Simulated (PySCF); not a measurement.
Gas-phase reaction: 2 InCl3 + N2 + 3 H2 → 2 InCl3.NH3

Method: PySCF energies plus ideal-gas RRHO corrections (1 bar). † marks an energy on the PBE0/def2-TZVP geometry and frequencies; other levels use their own. MP2 freezes the core. All species are closed-shell singlets. B3LYP is the form with VWN-RPA correlation. In: scalar-relativistic def2 core potential, no spin-orbit coupling. Adducts (InCl3.NH3) have no counterpoise correction, and HF, PBE, BLYP, B3LYP and PBE0 lack dispersion. InCl3.NH3: computed as isolated molecules; such fragments, hydroxides, amides, oligomers or adducts are transient or little studied in the gas. MP2 isn't extrapolated to the basis-set limit; its ΔH°(298 K) is -332.9 kJ in def2-SVP and -334.7 kJ in def2-TZVPP. The harmonic model lacks anharmonicity and excited electronic states, which grow with temperature; levels with a mode under 35 cm⁻¹ are left out. Soft modes under 120 cm⁻¹ make the harmonic entropy rough for InCl3, InCl3.NH3.

| level | ΔE electronic, kJ | ΔH°(298 K), kJ | ΔS°(298 K), J/K | ΔG°(1800 K), kJ |
|---|---|---|---|---|
| B3LYP/def2-TZVP† | -378 | -288 | -448 | 526 |
| BLYP/def2-TZVP† | -324 | -234 | -448 | 581 |
| HF/def2-TZVP† | -370 | -280 | -448 | 535 |
| MP2/def2-TZVPP† | -425 | -335 | -448 | 480 |
| PBE/def2-SVP | -445 | -360 | -451 | 457 |
| PBE/def2-TZVP† | -404 | -314 | -448 | 501 |
| PBE0/def2-SVP† | -494 | -404 | -448 | 410 |
| PBE0/def2-TZVP | -445 | -355 | -448 | 460 |
| r2SCAN/def2-TZVP† | -436 | -346 | -448 | 469 |
| ωB97M-V/def2-TZVP† | -430 | -340 | -448 | 474 |
ΔH° is lowest at PBE0/def2-SVP† and highest at BLYP/def2-TZVP†. No reference value is set beside these.
